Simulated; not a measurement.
# Quick settings and what they miss: NbSi₂ (P1, 9 atoms in the cell)

Self-consistent single point.

```
NbSi2
1.0
    4.80621     0.00000     0.00000
   -2.40311     4.16230     0.00000
    0.00000     0.00000     6.58636
Nb Si
3 6
Cartesian
 -1.19718   2.11563   1.08413
  2.40269  -0.01726   3.28693
  1.19145   2.09115   5.49282
  2.39871   2.86758   3.28282
 -1.25447   3.49644   5.49367
  1.13541   0.65001   1.07962
  0.00313   1.28928   3.32872
  3.66644   0.64084   5.48289
  1.26625   3.51554   1.10702
```

Method: PBEsol, PAW files made with PBE (plane waves).

Base settings: basis.ecutwfc = 420 eV; kpoints.mp_grid.grid = 6 6 4; hamiltonian.xc = pbesol; hamiltonian.pseudopotentials = {kind: paw} (the program's default PAW files); scf.occupations.method = cold; scf.occupations.width = 0.1 eV.

Tight run (finer mesh or higher cutoff; not a proven limit): basis.ecutwfc: 420 eV → 590 eV; kpoints.mp_grid.grid: 6 6 4 → 9 9 6; scf.convergence.dr2_threshold: default (1e-07 eV) → 1e-09 eV. It gave Fermi level (on the code's own zero) 14.35 eV; pressure -2.90 GPa; largest force (vector length) 0.712 eV/Å.

Quick runs, as changes from the base:
- A: the base itself
- B: basis.ecutwfc: 420 eV → 335 eV; kpoints.mp_grid.grid: 6 6 4 → 2 2 2; kpoints.mp_grid.shift: default → 0.5 0.5 0.5; scf.convergence.dr2_threshold: default (1e-07 eV) → 0.0001 eV
- C: basis.ecutwfc: 420 eV → 250 eV; kpoints.mp_grid.grid: 6 6 4 → 3 3 3; scf.occupations.method: cold → methfessel_paxton; scf.occupations.width: 0.1 eV → 0.136 eV
- D: basis.ecutwfc: 420 eV → 250 eV; kpoints.mp_grid.grid: 6 6 4 → 6 6 6; scf.occupations.method: cold → methfessel_paxton; scf.occupations.width: 0.1 eV → 0.5 eV; scf.convergence.dr2_threshold: default (1e-07 eV) → 0.0001 eV
- E: basis.ecutwfc: 420 eV → 335 eV; kpoints.mp_grid.grid: 6 6 4 → 6 6 6; hamiltonian.xc: pbesol → lda [LDA (PW92)]

Energies are extrapolated to zero smearing width, which holds to low order in the width alone.

Dashes: energy of E, another energy zero.

† marks runs with another functional, U, potentials or spin treatment: their distance from the tight run is not a convergence error alone.

The count of work is k-points × plane waves × bands × iterations; it is no time. 

Pressures in the table are the program's without its Pulay estimate, at a fixed set of plane waves; the tight run's value above holds the estimate.

The starting cell comes from a database of computed structures (which also holds hypothetical and non-ambient phases and stackings), without a prior relaxation at this level. Its atoms were displaced at random from the sites of space group no. 180. Spin polarisation is off.

```tsv
run	energy less tight (meV/atom)	pressure less tight (GPa)	largest miss in a force vector (eV/Å)	count of work / tight
A	0.2	0.02	0.040	0.18
B	10.3	0.27	0.296	0.0052
C	129.8	-7.54	0.058	0.014
D	110.4	-7.72	0.030	0.10
E†	–	-3.17	0.029	0.20
```

Among the runs at the tight run's level, the energy misses run from 0.2 to 129.8 meV/atom.

Left out of this page: 1 run of the series outside the window shown, repeating another row's setting, or not comparable.

Keys are those of the program.
